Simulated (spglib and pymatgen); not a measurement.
The cell below is in an arbitrary setting: basis, origin, orientation and order of atoms are not standard.

```
CELL_PARAMETERS angstrom
      0.00000    -4.81190    -4.81190
      4.81190     9.62380     4.81190
      0.00000    -9.62380     0.00000
ATOMIC_POSITIONS crystal
  Ge 0.78774 0.25519 0.12762
  Ge 0.28774 0.25519 0.12762
  Ge 0.28774 0.75519 0.12762
  Ge 0.78774 0.75519 0.62762
  O  0.78774 0.50519 0.04570
  O  0.78774 0.50519 0.75262
  O  0.37390 0.50519 0.45954
  O  0.78774 0.00519 0.79570
  O  0.78774 0.50519 0.45954
  O  0.20158 0.91903 0.45954
  O  0.20158 0.00519 0.79570
  O  0.37390 0.00519 0.20954
  O  0.20158 0.41903 0.20954
  O  0.78774 0.00519 0.20954
  O  0.37390 0.59135 0.79570
  O  0.37390 0.09135 0.04570
  O  0.20158 0.50519 0.04570
  O  0.78774 0.00519 0.50262
  Sc 0.28774 0.75519 0.62762
  Sc 0.78774 0.75519 0.12762
  Sc 0.78774 0.25519 0.62762
  Sc 0.28774 0.25519 0.62762
```

Find the space group, the conventional cell and the occupied Wyckoff positions.

Cubic, point group m-3m, Pearson symbol cF88; the primitive cell holds 22 atoms. Sites, in one of the equivalent choices of origin:

Space group Fd-3m, origin choice 1 (No. 227); a = b = c = 9.6238 Å, α = β = γ = 90.00°

| atom | site | symmetry | x | y | z |
|---|---|---|---|---|---|
| Sc | 16c | .-3m | 0.1250 | 0.1250 | 0.1250 |
| Ge | 16d | .-3m | 0.6250 | 0.6250 | 0.6250 |
| O | 8a | -43m | 0.0000 | 0.0000 | 0.0000 |
| O | 48f | 2.mm | 0.0000 | 0.0000 | 0.2931 |

The structure is the DFT-relaxed one (GGA, GGA+U or r2SCAN) of Materials Project entry mp-757450. Analysis: spglib and pymatgen, 0.01 Å.
